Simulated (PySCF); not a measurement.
Gas-phase reaction: 4 ZrCl4 + O2 + 2 H2O ⇌ 4 ZrCl3OH + 2 Cl2

Energies from PySCF, thermal terms from the rigid-rotor harmonic-oscillator model, ideal gas at 1 bar. † marks an energy on the PBE0/def2-TZVP geometry and frequencies; other levels use their own. CCSD(T) freezes the core. Open shells (unrestricted): O2 (multiplicity 3); the rest are closed-shell singlets. B3LYP is the form with VWN-RPA correlation. Zr: scalar-relativistic def2 core potential, no spin-orbit coupling. ZrCl3OH: computed as isolated molecules; such fragments, hydroxides, amides, oligomers or adducts are transient or little studied in the gas. CCSD(T) isn't extrapolated to the basis-set limit; its ΔH°(298 K) is -16.3 kJ in def2-SVP and -45.2 kJ in def2-TZVPP. The harmonic model lacks anharmonicity and excited electronic states, which grow with temperature; levels with a mode under 35 cm⁻¹ are left out. Soft modes under 120 cm⁻¹ make the harmonic entropy rough for ZrCl4, ZrCl3OH.

```json
[
 {"level": "B3LYP/def2-TZVP†", "ΔE electronic, kJ": "-50", "ΔH°(298 K), kJ": "-53", "ΔS°(298 K), J/K": "-77", "ΔG°(1600 K), kJ": "35"},
 {"level": "CCSD(T)/def2-SVP†", "ΔE electronic, kJ": "-13", "ΔH°(298 K), kJ": "-16", "ΔS°(298 K), J/K": "-77", "ΔG°(1600 K), kJ": "71"},
 {"level": "CCSD(T)/def2-TZVPP†", "ΔE electronic, kJ": "-42", "ΔH°(298 K), kJ": "-45", "ΔS°(298 K), J/K": "-77", "ΔG°(1600 K), kJ": "42"},
 {"level": "HF/def2-TZVP†", "ΔE electronic, kJ": "30", "ΔH°(298 K), kJ": "27", "ΔS°(298 K), J/K": "-77", "ΔG°(1600 K), kJ": "115"},
 {"level": "PBE0/def2-QZVP†", "ΔE electronic, kJ": "-33", "ΔH°(298 K), kJ": "-37", "ΔS°(298 K), J/K": "-77", "ΔG°(1600 K), kJ": "51"},
 {"level": "PBE0/def2-TZVP", "ΔE electronic, kJ": "-30", "ΔH°(298 K), kJ": "-33", "ΔS°(298 K), J/K": "-77", "ΔG°(1600 K), kJ": "54"},
 {"level": "r2SCAN/def2-TZVP†", "ΔE electronic, kJ": "-13", "ΔH°(298 K), kJ": "-16", "ΔS°(298 K), J/K": "-77", "ΔG°(1600 K), kJ": "71"},
 {"level": "ωB97M-V/def2-TZVP†", "ΔE electronic, kJ": "-72", "ΔH°(298 K), kJ": "-75", "ΔS°(298 K), J/K": "-77", "ΔG°(1600 K), kJ": "13"},
 {"level": "ωB97X-V/def2-TZVP†", "ΔE electronic, kJ": "-56", "ΔH°(298 K), kJ": "-60", "ΔS°(298 K), J/K": "-77", "ΔG°(1600 K), kJ": "28"}
]
```
ΔH° is lowest at ωB97M-V/def2-TZVP† and highest at HF/def2-TZVP†. No reference value is set beside these.
